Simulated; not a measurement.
Quick settings and what they miss: PbSe₂ (P1, 6 atoms in the cell)

Self-consistent single point.

```yaml
crystal:
  lattice:
    - [-3.23863, 3.23863, 3.90219]
    - [3.23863, -3.23863, 3.90219]
    - [3.23863, 3.23863, -3.90219]
  atoms:
    - { symbol: Pb, position: [0.24996, 0.25000, 0.99833] }
    - { symbol: Pb, position: [0.74816, 0.74393, 0.00139] }
    - { symbol: Se, position: [0.63343, 0.13620, 0.76497] }
    - { symbol: Se, position: [0.36707, 0.86765, 0.23446] }
    - { symbol: Se, position: [0.12949, 0.36995, 0.50254] }
    - { symbol: Se, position: [0.87189, 0.63227, 0.49831] }
```

Level of theory: PBEsol, harder PAW files (source: dft) made with PBE (plane waves).

Base settings: basis.ecutwfc = 580 eV; kpoints.mp_grid.grid = 4 4 4; hamiltonian.xc = pbesol; hamiltonian.pseudopotentials = {kind: paw, source: dft}; scf.occupations.method = gaussian; scf.occupations.width = 0.136 eV.

Tight run (finer mesh or higher cutoff; not a proven limit): basis.ecutwfc: 580 eV → 810 eV; kpoints.mp_grid.grid: 4 4 4 → 6 6 6; scf.convergence.dr2_threshold: default (1e-07 eV) → 1e-09 eV. It gave Fermi level (on the code's own zero) 10.13 eV; pressure -2.08 GPa; largest force (vector length) 0.276 eV/Å.

Quick runs, as changes from the base:
- A: the base itself
- B: basis.ecutwfc: 580 eV → 405 eV; scf.occupations.method: gaussian → cold; scf.occupations.width: 0.136 eV → 0.272 eV; kpoints.mp_grid.shift: default → 0.5 0.5 0.5
- C: basis.ecutwfc: 580 eV → 350 eV; kpoints.mp_grid.grid: 4 4 4 → 1 1 1; kpoints.mp_grid.shift: default → 0.5 0.5 0.5
- D: basis.ecutwfc: 580 eV → 465 eV; kpoints.mp_grid.grid: 4 4 4 → 6 6 6; scf.occupations.method: gaussian → cold; scf.occupations.width: 0.136 eV → 0.5 eV; kpoints.mp_grid.shift: default → 0.5 0.5 0.5

Energies are extrapolated to zero smearing width, which holds to low order in the width alone.

The count of work is k-points × plane waves × bands × iterations; it is no time. 

Pressures in the table are the program's without its Pulay estimate, at a fixed set of plane waves; the tight run's value above holds the estimate.

The starting cell comes from a database of computed structures (which also holds hypothetical and non-ambient phases and stackings), without a prior relaxation at this level. Its atoms were displaced at random from the sites of space group no. 140. The run gives no clean gap (levels at the Fermi energy touch, overlap or are partly filled at this smearing), which alone does not show that the compound is a metal.

```tsv
run	energy less tight (meV/atom)	pressure less tight (GPa)	largest miss in a force vector (eV/Å)	count of work / tight
A	0.0	0.00	0.008	0.15
B	228.8	-12.49	0.014	0.067
C	2542.4	-41.16	0.886	0.0019
D	25.5	-1.94	0.016	0.32
```

Among the runs at the tight run's level, the energy misses run from 0.0 to 2542.4 meV/atom.

Left out of this page: 2 runs of the series outside the window shown, repeating another row's setting, or not comparable.

Keys are those of the program.
